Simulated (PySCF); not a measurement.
Gas-phase reaction: BF₃.NH₃ ⇌ BF₃ + H + NH₂

Method: PySCF energies plus ideal-gas RRHO corrections (1 bar). † marks an energy on the PBE0/def2-TZVP geometry and frequencies; other levels use their own. MP2 freezes the core. 6-31G* has spherical d functions here. Open shells (unrestricted): H (multiplicity 2), NH₂ (multiplicity 2); the rest are closed-shell singlets. B3LYP is the form with VWN-RPA correlation. Adducts (BF₃.NH₃) have no counterpoise correction, and HF, PBE, BLYP, B3LYP and PBE0 lack dispersion. BF₃.NH₃: computed as isolated molecules; such fragments, hydroxides, amides, oligomers or adducts are transient or little studied in the gas. MP2 isn't extrapolated to the basis-set limit; its ΔH°(298 K) is 525.9 kJ in def2-SVP and 532.5 kJ in def2-TZVPP. The harmonic model lacks anharmonicity and excited electronic states, which grow with temperature; levels with a mode under 35 cm⁻¹ are left out. Internal rotation in BF₃.NH₃ is treated as a harmonic vibration of one conformer, which makes the entropy rough.

```
level               ΔE electronic, kJ  ΔH°(298 K), kJ  ΔS°(298 K), J/K  ΔG°(1600 K), kJ
------------------  -----------------  --------------  ---------------  ---------------
B3LYP/6-31G*                      555             510              262               85
HF/6-31G*                         424             376              265              -56
HF/def2-TZVP†                     416             372              263              -55
MP2/def2-SVP†                     570             526              263               99
PBE/def2-SVP                      580             538              258              121
PBE/def2-TZVP†                    562             518              263               91
LDA/def2-TZVP†                    671             627              263              200
ωB97X-V/def2-TZVP†                574             530              263              103
```
ΔH° is lowest at HF/def2-TZVP† and highest at LDA/def2-TZVP†. No reference value is set beside these.
